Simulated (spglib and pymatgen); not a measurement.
Space group P4/nmm, origin choice 1 (No. 129); a = b = 3.8795 Å, c = 14.9603 Å, α = β = γ = 90.00°

| atom | site | symmetry | x | y | z |
|---|---|---|---|---|---|
| Sr | 2c | 4mm | 0.0000 | 0.5000 | 0.0922 |
| Sr | 2c | 4mm | 0.0000 | 0.5000 | 0.3382 |
| Co | 2c | 4mm | 0.5000 | 0.0000 | 0.2074 |
| Cl | 2c | 4mm | 0.5000 | 0.0000 | 0.4205 |
| O | 2c | 4mm | 0.5000 | 0.0000 | 0.0735 |
| O | 4f | 2mm. | 0.0000 | 0.0000 | 0.2267 |

Task: Generate every atomic position in the conventional cell.

Result: 14 atoms, in fractional coordinates:

```csv
atom,x,y,z
Sr,0.0000,0.5000,0.0922
Sr,0.5000,0.0000,0.9078
Sr,0.0000,0.5000,0.3382
Sr,0.5000,0.0000,0.6618
Co,0.0000,0.5000,0.7926
Co,0.5000,0.0000,0.2074
Cl,0.0000,0.5000,0.5795
Cl,0.5000,0.0000,0.4205
O,0.0000,0.5000,0.9265
O,0.5000,0.0000,0.0735
O,0.0000,0.0000,0.2267
O,0.0000,0.0000,0.7733
O,0.5000,0.5000,0.2267
O,0.5000,0.5000,0.7733
```

The structure is the DFT-relaxed one (GGA, GGA+U or r2SCAN) of Materials Project entry mp-23115. Worked out with spglib and pymatgen to 0.01 Å.
